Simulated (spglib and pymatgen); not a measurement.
## HoCoB$_{4}$ in Pbam

Space group Pbam (No. 55); a = 5.869 Å, b = 11.372 Å, c = 3.381 Å, α = 90.00°, β = 90.00°, γ = 90.00°

```json
[
 {"atom": "Ho", "site": "4h", "symmetry": "..m", "x": "0.3731", "y": "0.3498", "z": "0.5000"},
 {"atom": "Co", "site": "4h", "symmetry": "..m", "x": "0.3663", "y": "0.0888", "z": "0.5000"},
 {"atom": "B", "site": "4g", "symmetry": "..m", "x": "0.1122", "y": "0.4536", "z": "0.0000"},
 {"atom": "B", "site": "4g", "symmetry": "..m", "x": "0.1390", "y": "0.0327", "z": "0.0000"},
 {"atom": "B", "site": "4g", "symmetry": "..m", "x": "0.0221", "y": "0.3097", "z": "0.0000"},
 {"atom": "B", "site": "4g", "symmetry": "..m", "x": "0.2167", "y": "0.1842", "z": "0.0000"}
]
```

All B atoms are moved by 0.15 Å along [100], the rest is kept.

Problem. What space group results, and how do the sites split?

Solution. Orthorhombic, point group mm2 (order 4, from 8), Pearson symbol oP24. Geometry alone; nothing is said of energy. Sites in one of the equivalent settings:

Space group Pmc2₁ (No. 26); a = 3.3808 Å, b = 11.3718 Å, c = 5.8692 Å, α = 90.00°, β = 90.00°, γ = 90.00°

```tsv
atom	site	symmetry	x	y	z
Ho	2b	m..	0.5000	0.4002	0.3731
Ho	2b	m..	0.5000	0.0998	0.6270
Co	2b	m..	0.5000	0.6612	0.3663
Co	2b	m..	0.5000	0.1612	0.1337
B	2a	m..	0.0000	0.2964	0.1377
B	2a	m..	0.0000	0.2036	0.9134
B	2a	m..	0.0000	0.7173	0.1646
B	2a	m..	0.0000	0.2173	0.3866
B	2a	m..	0.0000	0.4403	0.0477
B	2a	m..	0.0000	0.0597	0.0034
B	2a	m..	0.0000	0.5658	0.2423
B	2a	m..	0.0000	0.0658	0.3088
```

Structure: Materials Project mp-1212117, relaxed with DFT. Worked out with spglib and pymatgen to 0.01 Å.
